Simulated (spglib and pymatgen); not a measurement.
Simulated powder pattern, Co Kα, λ = 1.79026 Å (kinematic, ideal powder, no thermal factors, no anomalous dispersion; the 14 strongest lines at most, above 1 %, up to 2θ = 90°):

```json
[
 {"2θ (°)": "17.76", "I/Imax (%)": "10"},
 {"2θ (°)": "33.27", "I/Imax (%)": "29"},
 {"2θ (°)": "35.96", "I/Imax (%)": "25"},
 {"2θ (°)": "37.96", "I/Imax (%)": "100"},
 {"2θ (°)": "49.79", "I/Imax (%)": "19"},
 {"2θ (°)": "59.44", "I/Imax (%)": "18"},
 {"2θ (°)": "62.56", "I/Imax (%)": "2.8"},
 {"2θ (°)": "65.97", "I/Imax (%)": "21"},
 {"2θ (°)": "69.85", "I/Imax (%)": "3.7"},
 {"2θ (°)": "71.47", "I/Imax (%)": "22"},
 {"2θ (°)": "72.73", "I/Imax (%)": "16"},
 {"2θ (°)": "76.25", "I/Imax (%)": "3.0"},
 {"2θ (°)": "81.14", "I/Imax (%)": "5.0"},
 {"2θ (°)": "85.77", "I/Imax (%)": "4.4"}
]
```

Question: Which structure gives this pattern?
A) YN, Fm-3m (No. 225), a = b = c = 4.8967 Å, α = β = γ = 90.00°
B) DyHo, P-6m2 (No. 187), a = b = 3.5884 Å, c = 5.7549 Å, α = β = 90.00°, γ = 120.00°
C) YHo, P-6m2 (No. 187), a = b = 3.6110 Å, c = 5.7992 Å, α = β = 90.00°, γ = 120.00°
D) Y3Ge5, Fdd2 (No. 43), a = 5.7688 Å, b = 17.3692 Å, c = 13.7398 Å, α = β = γ = 90.00°

Answer: C, YHo, P-6m2 (No. 187), a = b = 3.6110 Å, c = 5.7992 Å, α = β = 90.00°, γ = 120.00°

Other candidates: YN, DFT-relaxed, Materials Project mp-2114; Y3Ge5, DFT-relaxed, Materials Project mp-17118; DyHo, DFT-relaxed, Materials Project mp-1225502.

Structure: Materials Project mp-1215900, relaxed with DFT. Analysis: spglib and pymatgen, 0.01 Å.
